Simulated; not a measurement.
Output of an unnamed-code run (abridged):

```
WARN output.stress: scf.convergence.dr2_threshold = 1e-7 eV (the SCF's general default) is looser than the 1e-9 eV advised for a printed stress (1e-10 eV for …
WARN output.stress: scf.exx.energy_threshold = 1e-6 eV is looser than the 1e-7 eV advised for a stress under a hybrid functional (1e-8 eV for each atom of the …
WARN dft: RAYON_NUM_THREADS=1 ignored (pool sized by the plan → 1); use --threads N
Pseudopotentials: kind: paw
Pseudopotential: Rb, paw, valence charge 9
Pseudopotential: Tl, paw, valence charge 13
Pseudopotential: In, paw, valence charge 13
Pseudopotential: Cl, paw, valence charge 7
davidson cushion auto → on  (no smearing: the cushion is to keep the highest requested band from converging to the state above it …
Crystal: 10 atoms, lattice volume = 349.109 Å³
Basis set: ecut = 420 eV, 6855 PW (Γ), exchange–correlation on 108×108×108 points (8 copies of the dense FFT grid, shifted against one another)
Bands: 53, of which v1, the nominal top of the filled ones, is band 43 counted from 1 (42 counted from 0)
Symmetry: 1 space group operations
Space group: P1 (ITA 1), of the structure as read, at distance tolerance 7.0e-5 Å
k-points: 8
PAW frozen core: Rb, regenerated for the run's functional, and the local potential with it
PAW frozen core: Tl, regenerated for the run's functional, and the local potential with it
PAW frozen core: In, regenerated for the run's functional, and the local potential with it
PAW frozen core: Cl, regenerated for the run's functional, and the local potential with it
Initial density: superposition of atomic densities (neutral atoms: chi_scale 0, normalization atom), corrected by the library's trained network
Initial wavefunctions: pseudopotential atomic-orbital guess
Eigensolver: davidson
Functional: x = pbe(κ = 0.804, μ = 0.2195149727645171), c = pbe(β = 0.06672455060314922), warm-up for x = pbe(κ = 0.804, μ = 0.2195149727645171) + 0.25 (exact − pbe) at short range (hse, ω = 0.20786987370883472 Å⁻¹), c = pbe(β = [...]
   [... inner SCF lines left out ...]
SCF 1 stopped early in 3 iterations: F = -30068.129646 eV  dr2 = 1.39e-4
Functional: x = pbe(κ = 0.804, μ = 0.2195149727645171) + 0.25 (exact − pbe) at short range (hse, ω = 0.20786987370883472 Å⁻¹), c = pbe(β = 0.06672455060314922); HSE06 as pw.x's `hse` composes it (authors' and Libxc's form: `xc: wpbeh`)
Exchange kernel: α = 0.2500, screened, ω = 0.2079 Å⁻¹, Wigner–Seitz truncation, v(0) = 1025.1241 eV·Å³, q-mesh 2×2×2, nearest image of the exchange supercell L = 15.81 Å, pair-density grid 30×30×30, without the augmentation charges, whose exchange [...]
SCF 2 stopped early in 6 iterations: F = -30084.870341 eV  dr2 = 3.53e-6
hybrid outer 1: dexx = +1.881e-2 eV, tail = 2.83e-5 eV
Exchange kernel: α = 0.2500, screened, ω = 0.2079 Å⁻¹, Wigner–Seitz truncation, v(0) = 1025.1241 eV·Å³, q-mesh 2×2×2, nearest image of the exchange supercell L = 15.81 Å, pair-density grid 30×30×30, without the augmentation charges, whose exchange [...]
SCF 3 converged in 4 iterations: F = -30084.869912 eV  dr2 = 3.60e-9
hybrid outer 2: dexx = +3.091e-7 eV, tail = 1.17e-8 eV, Δε = 4.65e-3 eV (about 1.23e-4 eV left of the loop's levels), ΔF = 1.43e-2 eV/Å (tail 1.44e-3)
Exchange kernel: α = 0.2500, screened, ω = 0.2079 Å⁻¹, Wigner–Seitz truncation, v(0) = 1025.1241 eV·Å³, q-mesh 2×2×2, nearest image of the exchange supercell L = 15.81 Å, pair-density grid 30×30×30, without the augmentation charges, whose exchange [...]
SCF 4 converged in 2 iterations: F = -30084.869912 eV  dr2 = 6.36e-10
hybrid outer 3: dexx = +5.593e-11 eV, tail = 1.34e-9 eV, Δε = 2.81e-5 eV (about 2.07e-5 eV left of the loop's levels), ΔF = 2.47e-4 eV/Å (tail 1.90e-4)
the search or the solves at the SCF's close seem to have found levels that the self-consistency loop had missed (the run counts 2) …
hybrid SCF converged: 3 outer / 12 inner (+3 warm-up), last move |dexx| = 5.59e-11 eV, tail = 1.34e-9 eV
Stability not checked (fock_operator)
Free energy (F): -30084.869912 eV
Frozen-core exchange: fock
Harris-Foulkes:  -30084.869912 eV  (|F-HF|=1.02e-10)
Internal energy: -30084.869912 eV  (E = F + TS)
E sigma→0 (E₀):  -30084.869912 eV
Fermi energy:    1.544626 eV
--- Per-component energies (eV) ---
  E_band       = -645.725286
  E_kinetic    = 1925.724332
  E_local      = -5983.977915  (includes V_loc(G=0)·N_el)
  E_nonlocal   = 1201.888963
  E_hartree    = 2113.897000
  E_xc         = -1079.391157
  E_vxc        = -993.570732  (∫ρ·V_xc dr)
  E_exx        = -191.842946  (= α·E_x^exact, valence–valence)
  E_paw        = -23609.425171  (= ΣΔE_a)
  E_vpaw       = -639.898368  (= ΣTr[D̂ρ^β])
  E_aug_tail   = 0.000596  (compensation charges beyond the density's cutoff)
  E_ewald      = -4461.353667
  E_core_change = -0.389947  (= ΣΔE_core)
  E_smearing   = -0.000000  (= −TS)
  E_closure    = -0.000000  (closes the sum)
  Σ components = -30084.869912   (vs F -30084.869912, Δ=0.00e0)
--- Forces (eV/Å), atoms counted from 1 ---
  atom   1  Rb    -0.00839675     0.00937186     0.00525423
  atom   2  Rb     0.00276007     0.00064229     0.00080023
  atom   3  Tl    -0.02857653    -0.04891799     0.00259650
  atom   4  In     0.08510772     0.16980859    -0.02178102
  atom   5  Cl    -0.48466730     0.00772577     0.00812633
  atom   6  Cl     0.42148530     0.00728370     0.03041181
  atom   7  Cl    -0.00454784    -0.42316347     0.03405089
  atom   8  Cl     0.00940364     0.26839550     0.00503359
  atom   9  Cl    -0.00968858     0.02299886    -0.52122981
  atom  10  Cl     0.01711967    -0.01414826     0.45673556
  max |Σ_I F_I| component: 3.16e-6 eV/Å
--- Stress (GPa, compression-positive) ---
       -0.786868      -0.021472      -0.025215
       -0.021472      -0.712584       0.038882
       -0.025215       0.038882      -0.807391
  P = ⅓ Tr σ = -0.7689 GPa (-7.689 kbar)
  The stress holds the Pulay correction. Without it, at fixed plane waves, as pw.x and ABINIT print it: P = -0.7787 GPa
--- Band table (eV; the first three rows and the last of 8) ---
  k-point 0: bands = ["-26.2718", "-26.2708", "-14.5788", "-14.5158", "-14.1194", "-13.7383", "-13.7371", "-13.7351", "-13.6861", "-13.6415", "-13.6274", "-12.7885", "-12.7676", "-9.1947", "-9.1939", "-9.1915", "-9.1649", "-9.1587", "-9.1573", [...]
  k-point 1: bands = ["-26.2715", "-26.2711", "-14.5806", "-14.5175", "-14.0576", "-13.7487", "-13.7378", "-13.7351", "-13.7298", "-13.6597", "-13.6358", "-12.7836", "-12.7645", "-9.1902", "-9.1893", "-9.1754", "-9.1730", "-9.1605", "-9.1599", [...]
  k-point 2: bands = ["-26.2715", "-26.2711", "-14.5804", "-14.5178", "-14.0563", "-13.7503", "-13.7371", "-13.7350", "-13.7319", "-13.6627", "-13.6306", "-12.7846", "-12.7637", "-9.1905", "-9.1888", "-9.1747", "-9.1725", "-9.1608", "-9.1605", [...]
  k-point 7: bands = ["-26.2715", "-26.2711", "-14.5804", "-14.5177", "-14.0574", "-13.7455", "-13.7376", "-13.7351", "-13.7314", "-13.6661", "-13.6315", "-12.7842", "-12.7636", "-9.1905", "-9.1888", "-9.1754", "-9.1729", "-9.1606", "-9.1603", [...]
```

The structure:

```xyz
10
Lattice="0.0000 5.5887 5.5887 5.5887 0.0000 5.5887 5.5887 5.5887 0.0000" Properties=species:S:1:pos:R:3 pbc="T T T"
Rb     8.3639     8.3836     8.3770
Rb     2.7736     2.8029     2.7686
Tl     5.5986     5.6098     5.6012
In    -0.0045    -0.0120     0.0110
Cl     2.5812     5.5932     5.5943
Cl     8.6116     5.5616     5.5744
Cl     5.5870     2.5566     5.5678
Cl     5.6041     8.6371     5.6027
Cl     5.5943     5.5815     2.5940
Cl     5.5884     5.5838     8.6074
```

### Question
Reconstruct the input of this run.

### Answer
Other spellings and defaults could give the same log, and not every line can be read from it. The input that was run (DFT, HSE06, plane waves, default PAW files made with PBE):

Input for the unnamed code:
```yaml
# Rb2TlInCl6
crystal:
  lattice:
    - [0.000000, 5.588695, 5.588695]
    - [5.588695, 0.000000, 5.588695]
    - [5.588695, 5.588695, 0.000000]
  atoms:
    - { symbol: Rb, position: [0.751219, 0.747694, 0.748885] }
    - { symbol: Rb, position: [0.250322, 0.245072, 0.251216] }
    - { symbol: Tl, position: [0.502118, 0.500115, 0.501665] }
    - { symbol: In, position: [0.000312, 0.001658, -0.002467] }
    - { symbol: Cl, position: [0.769965, 0.231029, 0.230840] }
    - { symbol: Cl, position: [0.225856, 0.771585, 0.769304] }
    - { symbol: Cl, position: [0.227013, 0.769253, 0.230447] }
    - { symbol: Cl, position: [0.772604, 0.229901, 0.772861] }
    - { symbol: Cl, position: [0.230931, 0.233217, 0.767783] }
    - { symbol: Cl, position: [0.769660, 0.770476, 0.229465] }
basis:
  ecutwfc: 420.0 eV
kpoints:
  mp_grid: { grid: [2, 2, 2] }
hamiltonian:
  xc: hse06
  pseudopotentials: { kind: paw }
scf:
  occupations: { method: fixed }
output:
  forces: true
  eigenvalues: true
  stress: true
```

The starting cell comes from a database of computed structures (which also holds hypothetical and non-ambient phases and stackings), without a prior relaxation at this level. Its atoms were displaced at random from the sites of space group no. 225. Spin-orbit coupling is off. The unnamed code's pressure includes its estimate of the finite-basis (Pulay) stress.

The unnamed code is a quantum-chemistry and plane-wave program.
